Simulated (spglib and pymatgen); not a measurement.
Dy6Mn(SiS7)2 in P3

Space group P3 (No. 143); a = b = 9.922 Å, c = 5.615 Å, α = β = 90.00°, γ = 120.00°

```csv
atom,site,symmetry,x,y,z
Dy,3d,1,0.4558,0.0227,0.7505
Dy,3d,1,0.2107,0.3109,0.2500
Mn,1b,3..,0.3333,0.6667,0.5119
Si,1c,3..,0.6667,0.3333,0.1651
Si,1a,3..,0.0000,0.0000,0.6629
S,1c,3..,0.6667,0.3333,0.5406
S,1a,3..,0.0000,0.0000,0.0387
S,3d,1,0.0846,0.5045,0.2725
S,3d,1,0.2487,0.4180,0.7561
S,3d,1,0.4410,0.2553,0.0139
S,3d,1,0.2257,0.0787,0.5119
```

**Question.** List all atoms of the conventional cell.

**Answer.** 23 atoms, in fractional coordinates:

```csv
atom,x,y,z
Dy,0.4558,0.0227,0.7505
Dy,0.5669,0.5442,0.7505
Dy,0.9773,0.4331,0.7505
Dy,0.1002,0.7893,0.2500
Dy,0.2107,0.3109,0.2500
Dy,0.6891,0.8998,0.2500
Mn,0.3333,0.6667,0.5119
Si,0.6667,0.3333,0.1651
Si,0.0000,0.0000,0.6629
S,0.6667,0.3333,0.5406
S,0.0000,0.0000,0.0387
S,0.0846,0.5045,0.2725
S,0.4199,0.9154,0.2725
S,0.4955,0.5801,0.2725
S,0.1693,0.7513,0.7561
S,0.2487,0.4180,0.7561
S,0.5820,0.8307,0.7561
S,0.4410,0.2553,0.0139
S,0.7447,0.1857,0.0139
S,0.8143,0.5590,0.0139
S,0.2257,0.0787,0.5119
S,0.8530,0.7743,0.5119
S,0.9213,0.1470,0.5119
```

Structure: Materials Project mp-1225409, relaxed with DFT. (spglib and pymatgen; tolerance 0.01 Å.)
